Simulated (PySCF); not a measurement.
disilanyl(trifluoro)silane (F₃H₅Si₃), SMILES F[Si](F)(F)[SiH2][SiH3].

The structure is a stationary point at PBE0-D3(BJ)/def2-SVP. The values are those of a single conformer.

Two levels are set side by side: TDA-PBE/def2-SVPD (PySCF) and TDA-M06-2X/def2-SVPD (PySCF). Vertical, same geometry. The lowest singlet is HOMO→LUMO+1 95 % with PBE and HOMO→LUMO+1 94 % with the other functional; states are paired by order. Differences are taken from unrounded values.

```tsv
quantity	TDA-PBE
lowest singlet excitation (eV)	6.58
lowest triplet excitation (TDA) (eV)	5.71
first bright state (f over 0.05) (eV)	6.75
its oscillator strength	0.11
```

Q: These are the TDA-PBE values. What does TDA-M06-2X give? (The exact figures need the calculation; the answer reports its results.)

A: 
```
quantity                               TDA-M06-2X  TDA-PBE minus TDA-M06-2X
-------------------------------------  ----------  ------------------------
lowest singlet excitation (eV)               7.05                     -0.47
lowest triplet excitation (TDA) (eV)         6.21                     -0.51
first bright state (f over 0.05) (eV)        7.17                     -0.42
its oscillator strength                      0.16                     -0.05
```

Functionals without exact exchange tend to place singlet excitations lower, as here. Differences between two approximate levels are no errors against the true value.

Rough cost on one machine, each run with all the roots and properties that it gave: TDA-M06-2X against TDA-PBE about 10 times.
